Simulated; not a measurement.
# NaNbSe3 (built on the sites of a database entry of NaNbO3): from the cell to its phonons

How does NaNbSe3 (built on the sites of a database entry of NaNbO3) vibrate, and is this structure a minimum?

Program: an electronic-structure code. Level of theory: DFT PBEsol, scalar-relativistic, plane waves, PAW. Results are calculated unless marked as measured.

The structure was built from a prototype and need not be the compound's stable phase.

## Step 1: Starting point

It takes space group Pm-3m (No. 221, cubic). The conventional cell has a = 4.304 Å, b = 4.304 Å, c = 4.304 Å, α = 90.00°, β = 90.00°, γ = 90.00°. Na has 12 Se at 3.04 Å nearest. Nearest to Nb lie 6 Se at 2.15 Å. Nearest to Se lie 2 Nb at 2.15 Å and 4 Na at 3.04 Å. Farther neighbours and most contacts between anions are not listed.

## Step 2: Coarse relaxation

A rough relaxation comes first, because large forces or stress need no tight tolerances yet.

File input.yaml:

```yaml
crystal:
  lattice:
    - [4.30396, 0.0, 0.0]
    - [0.0, 4.30396, 0.0]
    - [0.0, 0.0, 4.30396]
  atoms:
    - { symbol: Na, position: [0.0, 0.0, 0.0] }
    - { symbol: Nb, position: [0.5, 0.5, 0.5] }
    - { symbol: Se, position: [0.5, 0.5, 0.0] }
    - { symbol: Se, position: [0.0, 0.5, 0.5] }
    - { symbol: Se, position: [0.5, 0.0, 0.5] }
kpoints:
  mp_grid: { grid: [6, 6, 6] }
hamiltonian:
  xc: pbesol
scf:
  occupations: { method: gaussian, width: 0.1 }
output:
  forces: true
  stress: true
  eigenvalues: true
relax:
  adjacent_minimum: "off"
  f_tol: 0.05
  max_steps: 80
  cell: { stress_tol: 0.5 }
```

On the command line:

```
> dft run input.yaml --threads 8 --pin off --max-ram 14336MiB --backend cpu --events-out ev --progress --plain --runs-dir out
```

Numbers of over 12 decimals in the logs are rounded to 6 here.

What it wrote:

```text
The last accepted step is kept in <dir> (removed where the run ends without a failure and the disk answers)
Engine: dft, aarch64-unknown-linux-gnu
Pseudopotentials: kind: paw
Pseudopotential: Na, paw, valence charge 9, recommended cutoff 420 eV (normal), Na.paw
Pseudopotential: Nb, paw, valence charge 13, recommended cutoff 420 eV (normal), Nb.paw
[...]
F+E_penalty+E_count = -22246.99490610 eV   max|allowed force component| = 1.883e-29 eV/Å   (the final SCF, on the basis selected at the relaxed cell)
  cell:  # Å, volume = 127.0241 Å³
    - [5.026844, 0, 0]
    - [0, 5.026844, 0]
    - [0, 0, 5.026844]
  atoms:
    - { symbol: Na, position: [0, 0, 0] }
    - { symbol: Nb, position: [0.5, 0.5, 0.5] }
    - { symbol: Se, position: [0.5, 0.5, 0] }
    - { symbol: Se, position: [0, 0.5, 0.5] }
    - { symbol: Se, position: [0.5, 0, 0.5] }
[key lines of the parts left out:]
SCF converged after 6 iterations
Free energy (F): -22246.994906 eV
Fermi energy:    7.556755 eV
P = ⅓ Tr σ = 0.2293 GPa (2.293 kbar)
```

Wall time 12 s (8 threads of Arm Neoverse N1, shared host); peak memory 0.62 GiB; 84 s of CPU time.

Relaxation path:

```csv
step,energy less that of the first step (eV),largest force component (eV/Å),pressure (GPa),volume (Å³)
1,0.0000,0.0000,86.24,79.73
2,-4.8699,0.0000,45.25,91.96
3,-7.4886,0.0000,19.71,105.39
4,-8.4625,0.0000,4.98,118.73
5,-8.5554,0.0000,-0.72,126.21
6,-8.5580,0.0000,0.02,125.13
7*,-8.6456,0.0000,1.32,125.13
8,-8.6545,0.0000,0.23,127.02
9*,-8.6547,0.0000,0.23,127.02
```

Relaxation steps marked * repeat the geometry before them on a plane-wave basis chosen anew for their cell, so energy and pressure can jump there.

The run keeps the 48 symmetry operations that it works with, so distortions that break them were not tested.

```csv
cell as run,before,after,change
a (Å),4.304,5.027,+16.8 %
b (Å),4.304,5.027,+16.8 %
c (Å),4.304,5.027,+16.8 %
volume (Å³/atom),15.95,25.40,+59.3 %
```

Final coordinates:

```xyz
5
Lattice="5.0268 0.0000 0.0000 0.0000 5.0268 0.0000 0.0000 0.0000 5.0268" Properties=species:S:1:pos:R:3 pbc="T T T"
Na    0.0000    0.0000    0.0000
Nb    2.5134    2.5134    2.5134
Se    2.5134    2.5134    0.0000
Se    0.0000    2.5134    2.5134
Se    2.5134    0.0000    2.5134
```

Numbers from this step:

- pressure: 0.2293 GPa
- volume per atom: 25.40 Å³
- gap on the k-mesh: 0 eV

In this step the volume went from 15.95 to 25.40 Å³/atom.

## Step 3: Relaxation

The cell and atoms are relaxed, since residual forces and stress would shift the frequencies.

input.yaml, the sections that differ from step 2:

```yaml
crystal:
  lattice:
    - [5.0268440786, 0.0, 0.0]
    - [0.0, 5.0268440786, 0.0]
    - [0.0, 0.0, 5.0268440786]
  atoms:
    - { symbol: Na, position: [0.0, 0.0, 0.0] }
    - { symbol: Nb, position: [0.5, 0.5, 0.5] }
    - { symbol: Se, position: [0.5, 0.5, 0.0] }
    - { symbol: Se, position: [0.0, 0.5, 0.5] }
    - { symbol: Se, position: [0.5, 0.0, 0.5] }
kpoints:
  mp_grid: { grid: [8, 8, 8] }
relax:
  adjacent_minimum: "off"
  f_tol: 0.005
  max_steps: 80
  cell: { stress_tol: 0.05 }
# hamiltonian, scf, output: as in step 2
```

What it wrote:

```text
[...]
Crystal: 5 atoms, lattice volume = 127.024 Å³
Basis set: ecut = 420 eV, 2517 PW (Γ), exchange–correlation on 72×72×72 points (8 copies of the dense FFT grid, shifted against one another)
Bands: 42, of which v1, the nominal top of the filled ones, is band 35 counted from 1 (34 counted from 0)
Symmetry: 48 space group operations
[...]
k-points: 35 of 512
[...]
--- Relaxed structure (3 steps of the walk, 3 accepted, 1 SCFs on fresh bases) ---
[...]
cell:  # Å, volume = 127.3817 Å³
    - [5.031556, 0, 0]
    - [0.0, 5.031556, 0]
    - [0, 0, 5.031556]
  atoms:
    - { symbol: Na, position: [0, 0, 0] }
    - { symbol: Nb, position: [0.5, 0.5, 0.5] }
    - { symbol: Se, position: [0.5, 0.5, 0] }
    - { symbol: Se, position: [0, 0.5, 0.5] }
    - { symbol: Se, position: [0.5, 0, 0.5] }
[key lines of the parts left out:]
SCF converged after 3 iterations
Free energy (F): -22246.980687 eV
Fermi energy:    7.475631 eV
P = ⅓ Tr σ = -0.0004 GPa (-0.004 kbar)
```

Run time: 10 s. Hardware: 8 threads; peak memory 0.67 GiB; 73 s of CPU time.

Little changed from the start: no atom moved by 0.005 Å and no cell edge by 0.1 %.

This step gave:

- pressure: -4.04e-4 GPa
- volume per atom: 25.48 Å³

In this step the volume went from 25.40 to 25.48 Å³/atom.

## Step 4: Relaxing to small forces for the phonons

Phonons need a cell at rest on their own settings, so the relaxation is repeated with tight tolerances on forces and stress on the k mesh and occupations of the first response run.

File input.yaml:

```yaml
crystal:
  lattice:
    - [5.0315559458, 0.0, 0.0]
    - [0.0, 5.0315559458, 0.0]
    - [0.0, 0.0, 5.0315559458]
  atoms:
    - { symbol: Na, position: [0.0, 0.0, 0.0] }
    - { symbol: Nb, position: [0.5, 0.5, 0.5] }
    - { symbol: Se, position: [0.5, 0.5, 0.0] }
    - { symbol: Se, position: [0.0, 0.5, 0.5] }
    - { symbol: Se, position: [0.5, 0.0, 0.5] }
kpoints:
  mp_grid: { grid: [8, 8, 8] }
hamiltonian:
  xc: pbesol
scf:
  occupations: { method: methfessel_paxton, width: 0.2 }
output:
  forces: true
  stress: true
  eigenvalues: true
relax:
  adjacent_minimum: "off"
  f_tol: 0.001
  max_steps: 60
  cell: { stress_tol: 0.01 }
```

What it wrote:

```text
[...]
Crystal: 5 atoms, lattice volume = 127.382 Å³
Basis set: ecut = 420 eV, 2517 PW (Γ), exchange–correlation on 72×72×72 points (8 copies of the dense FFT grid, shifted against one another)
Bands: 42, of which v1, the nominal top of the filled ones, is band 35 counted from 1 (34 counted from 0)
Symmetry: 48 space group operations
[...]
k-points: 35 of 512
[...]
--- Relaxed structure (1 steps of the walk, 1 accepted, 1 SCFs on fresh bases) ---
[...]
cell:  # Å, volume = 127.3817 Å³
    - [5.0315559458, 0.0, 0.0]
    - [0.0, 5.0315559458, 0.0]
    - [0.0, 0.0, 5.0315559458]
  atoms:
    - { symbol: Na, position: [0.0, 0.0, 0.0] }
    - { symbol: Nb, position: [0.5, 0.5, 0.5] }
    - { symbol: Se, position: [0.5, 0.5, 0.0] }
    - { symbol: Se, position: [0.0, 0.5, 0.5] }
    - { symbol: Se, position: [0.5, 0.0, 0.5] }
[key lines of the parts left out:]
SCF converged after 5 iterations
Free energy (F): -22246.976743 eV
Fermi energy:    7.473082 eV
P = ⅓ Tr σ = -0.0028 GPa (-0.028 kbar)
```

The job ended after 5.6 s (8 threads; peak memory 0.66 GiB; 40 s of CPU time).

Little changed from the start: no atom moved by 0.005 Å and no cell edge by 0.1 %.

Numbers from this step:

- pressure: -0.002805 GPa

The forces vanish by symmetry and the pressure is -0.003 GPa, within the tolerances set. The cell now holds 25.48 Å³/atom.

## Step 5: Zone-centre response

The zone centre comes first: it holds the modes that light can see, as far as symmetry allows. No field response is asked, since the mesh shows no gap.

input.yaml: that of step 4 with these lines changed.

```diff
@@ -18,9 +18,4 @@
 output:
-  forces: true
-  stress: true
   eigenvalues: true
-relax:
-  adjacent_minimum: "off"
-  f_tol: 0.001
-  max_steps: 60
-  cell: { stress_tol: 0.01 }
+phonons:
+  method: dfpt
```

What it wrote:

```text
zone centre: on kpoints.mp_grid the ground state, and the responses unless they are solved on pairs of k-points, stand on 125 of the mesh's 512 k-points, reduced under 8 symmetry operations, with k and −k counted as one. Each operation leaves every solved displacement unchanged or reverses it
[...]
Crystal: 5 atoms, lattice volume = 127.382 Å³
Basis set: ecut = 420 eV, 2517 PW (Γ), exchange–correlation on 72×72×72 points (8 copies of the dense FFT grid, shifted against one another)
Bands: 42, of which v1, the nominal top of the filled ones, is band 35 counted from 1 (34 counted from 0)
Symmetry: 48 space group operations
k-points: 125 of 512 (irreducible under 8 space group operations)
[...]
SCF iter   1: F=—  HF=-22246.976793 eV  |F-HF|=—  |Δ(HF+E_count)|=         —  Δρ=2.46e-3  dr2=9.68e-3  ethr=1.77e-3  ⟨swp⟩=6.0  Hψ=18494  notcnv=0
[...]
SCF iter   9: F=-22246.976743 eV  HF=-22246.976743 eV  |F-HF|=7.28e-12  |Δ(HF+E_count)|=  3.64e-11  S|Δr|=    0.00e0  Δρ=1.46e-8  dr2=1.32e-13  ethr=1.00e-12  ⟨swp⟩=8.4  Hψ=23079  notcnv=0
SCF 1 converged in 9 iterations: F = -22246.976743 eV  dr2 = 1.32e-13
[...]
DFPT response loops at Γ: preconditioner auto → Kerker (q_TF=auto, 2.469 Å⁻¹) (partly filled bands, converged f_vac=0.143); β = 1.00, the filter's whole step (`scf.mixing.beta` (0.50) is not read by the response loops under this deck's `scf.mixing.preconditioner`; to damp them name `kerker` or `kerker_dos`, under which they read `scf.mixing.beta`, and type it under 1.00, their step now; both keys bind the ground state too); Broyden in place of MSR1
SCF converged after 9 iterations
[...]
Free energy (F): -22246.976743 eV
[...]
Internal energy: -22246.950603 eV  (E = F + TS)
E sigma→0 (E₀):  -22246.970208 eV
Entropy (-TS):   -0.026140 eV (-5.228 meV/atom)
Fermi energy:    7.473082 eV
Step filling:    the computed levels leave a gap of 0.0000 eV = 0.0 smearing widths at the electron count; against every level under it full and every level over it empty, smearing changes F+E_penalty+E_count by -13.543 meV and its σ→0 estimate by -7.008 meV
[...]
--- Band table (eV; the first three rows and the last of 125) ---
  k-point 0: bands = [... 31 lower, 6.2745, 6.5896, 6.5896, 6.5896, 7.0050, 7.0050, 7.0050, 8.5816, ... 3 higher]
  k-point 1: bands = [... 31 lower, 6.1899, 6.3196, 6.5955, 6.7307, 6.7307, 7.4733, 7.4733, 8.5866, ... 3 higher]
  k-point 2: bands = [... 31 lower, 5.4275, 6.0014, 6.6098, 6.7628, 6.7628, 8.2445, 8.2445, 8.5965, ... 3 higher]
  k-point 124: bands = [... 31 lower, 2.8905, 7.7473, 7.7473, 7.7473, 9.1750, 9.1750, 9.1750, 9.5391, ... 3 higher]
--- Phonons (Γ-DFPT): 4 representative perturbations + reference, on 125 of 512 k-points (Σ response iterations 12) ---
  k mesh reduced under 8 symmetry operations, with k and −k counted as one. Each operation leaves every solved displacement unchanged or reverses it
  ASR residual: 3.309e-5 → 0.000e0 eV/Å²; symmetrization residual: 9.312e-6 eV/Å²
  ASR residual per site (eV/Å²): 3.78e-7 3.31e-5 2.57e-5 2.57e-5 2.57e-5
  Γ frequencies (cm⁻¹): -41.73 -41.73 -41.73 0.00 0.00 0.00 43.75 43.75 43.75 55.67 55.67 55.67 232.82 232.82 232.82
  non-analytic LO–TO correction: not included (Born effective charges unavailable; polar crystals: no LO–TO splitting at Γ)
```

Elapsed: 79 s, on 8 threads; peak memory 2.3 GiB.

Reading the cycles: dr2 is the Hartree energy of the density residual (eV), the measure of convergence; HF is the Harris–Foulkes estimate of the energy, which meets the free energy F at convergence.

This step gave:

| Property | Result |
| --- | --- |
| sum-rule residual before enforcement | 3.31e-5 eV/Å² |
| point group | m-3m |
| highest optical mode at the zone centre (no LO-TO term) | 232.8 cm⁻¹ |
| lowest optical zone-centre mode | -41.73 cm⁻¹ |

Patterns of degenerate modes are one choice out of their space. The modes at Γ (shares of kinetic energy by element, %) (negative means imaginary):

```csv
mode,frequency (cm⁻¹),symmetry,Na %,Nb %,Se %
1,-41.7,T1u,92,5,3
2,-41.7,T1u,92,5,3
3,-41.7,T1u,92,5,3
4,0.0,acoustic,7,26,67
5,0.0,acoustic,7,26,67
6,0.0,acoustic,7,26,67
7,43.8,T2u,0,0,100
8,43.8,T2u,0,0,100
9,43.8,T2u,0,0,100
10,55.7,T1u,2,51,47
11,55.7,T1u,2,51,47
12,55.7,T1u,2,51,47
13,232.8,T1u,0,18,82
14,232.8,T1u,0,18,82
15,232.8,T1u,0,18,82
```

Displacements in mode 3 (-41.7 cm⁻¹), the largest set to 1:
```
Na1  0.00  1.00  0.15
Nb2  0.00 -0.12 -0.02
Se3  0.00 -0.03 -0.01
Se4  0.00 -0.03 -0.01
Se5  0.00 -0.09 -0.01
```

Displacements in mode 14 (232.8 cm⁻¹), the largest set to 1:
```
Na1  0.00 -0.02  0.02
Nb2  0.00  0.31 -0.45
Se3  0.00  0.16  1.00
Se4  0.00  0.16 -0.24
Se5  0.00 -0.68 -0.24
```

Before it was imposed, the acoustic sum rule was missed by 3.3e-5 eV/Å². Small misses are needed for a sound result but don't prove that mesh and cutoff are converged. The lowest optical mode is imaginary, 41.7i cm⁻¹, so the energy falls along it.

[end of part 1 of 2]

[Logs are printed without paths, hosts, clocks, repeated set-up lines and the standing remarks that a program may print on its own settings, such as how far it seeks lower states.]

[Hosts, paths, dates, database ids (printed as entryN), source tags and the programs' standing remarks are cut or masked in the printed files.]
